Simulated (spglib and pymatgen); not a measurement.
Film: Li3CeSb2, P-3m1 (No. 164), a = b = 4.6146 Å, c = 7.4141 Å, α = β = 90.00°, γ = 120.00°.

Substrate: AlN, P6₃mc (No. 186), a = b = 3.1286 Å, c = 5.0170 Å, α = β = 90.00°, γ = 120.00°; face (001).

Task: How well do low-index faces of Li3CeSb2 match AlN (001)? Give a small common cell within about 3 % in length and 1 % in angle.

Result: One answer among several that fit: lattice matching after Zur and McGill, cells up to 250 Å², about 3 % in length and 1 % in angle, strain as put on the film; geometry alone, chemistry at the interface ignored.

| film face | film meshes | substrate meshes | area (Å²) | side 1 (Å) | side 2 (Å) | angle (°) | strain 1 (%) | strain 2 (%) |
|---|---|---|---|---|---|---|---|---|
| (001) | 4 | 9 | 76.3 | 9.39 | 9.39 | 60.0 | +1.7 | +1.7 |
| (100) | 6 | 24 | 203.4 | 9.39 | 21.68 | 90.0 | +1.7 | -2.5 |
| (110) | none | – | – | – | – | – | – | – |
| (012) | 2 | 12 | 101.7 | 9.39 | 10.84 | 90.0 | +1.7 | -0.6 |

AlN: Coordinates from mp-661 of the Materials Project (computed, not measured).

Coordinates from mp-1018761 of the Materials Project (computed, not measured). By spglib and pymatgen, symprec 0.01 Å.
